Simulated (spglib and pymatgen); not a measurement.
```cif
data_Er2O12Ru2Sr4
_chemical_formula_sum 'Sr4 Er2 Ru2 O12'
_space_group_name_H-M_alt 'P21/c'
_space_group_IT_number 14
_space_group_name_Hall '-P 2ybc'
_cell_length_a 5.79670
_cell_length_b 5.84774
_cell_length_c 10.03037
_cell_angle_alpha 90.000
_cell_angle_beta 124.986
_cell_angle_gamma 90.000
loop_
_atom_site_label
_atom_site_type_symbol
_atom_site_symmetry_multiplicity
_atom_site_Wyckoff_symbol
_atom_site_fract_x
_atom_site_fract_y
_atom_site_fract_z
_atom_site_occupancy
Sr1 Sr 4 e 0.74189 0.46574 0.24946 1
Er1 Er 2 c 0.00000 0.00000 0.50000 1
Ru1 Ru 2 b 0.50000 0.50000 0.50000 1
O1 O 4 e 0.19278 0.51789 0.26445 1
O2 O 4 e 0.26648 0.20189 0.03707 1
O3 O 4 e 0.33955 0.72814 0.03895 1
```

Q: List the strongest reflections for Cu Kα radiation (λ = 1.54184 Å).

A: Simulated powder pattern, Cu Kα, λ = 1.54184 Å (kinematic, ideal powder, no thermal factors, no anomalous dispersion; the 30 strongest lines at most, above 1 %, up to 2θ = 90°):

| 2θ (°) | I/Imax (%) | hkl |
|---|---|---|
| 21.59 | 23 | (-1 1 1) |
| 21.63 | 11 | (002) |
| 30.58 | 49 | (020) |
| 30.68 | 100 | (111) |
| 30.81 | 99 | (-1 1 3) |
| 30.85 | 49 | (-2 0 2) |
| 43.99 | 55 | (-2 2 2) |
| 44.08 | 29 | (004) |
| 54.41 | 18 | (131) |
| 54.49 | 19 | (-1 3 3) |
| 54.60 | 21 | (024) |
| 54.61 | 12 | (202) |
| 54.68 | 22 | (-3 1 1) |
| 54.91 | 23 | (-3 1 5) |
| 54.92 | 9.9 | (-2 0 6) |
| 63.65 | 7.0 | (040) |
| 63.89 | 16 | (222) |
| 64.17 | 16 | (-2 2 6) |
| 64.28 | 7.7 | (-4 0 4) |
| 72.40 | 6.9 | (-2 4 2) |
| 72.54 | 7.6 | (-3 3 1) |
| 72.67 | 8.7 | (115) |
| 72.74 | 7.5 | (-3 3 5) |
| 72.85 | 7.7 | (-4 2 4) |
| 72.87 | 8.8 | (-1 1 7) |
| 80.66 | 6.6 | (044) |
| 88.98 | 5.5 | (420) |
| 89.24 | 5.9 | (-5 1 3) |
| 89.53 | 6.1 | (-3 1 9) |
| 89.56 | 6.0 | (-5 1 7) |

The structure is the DFT-relaxed one (GGA, GGA+U or r2SCAN) of Materials Project entry mp-6294. Analysis: spglib and pymatgen, 0.01 Å.
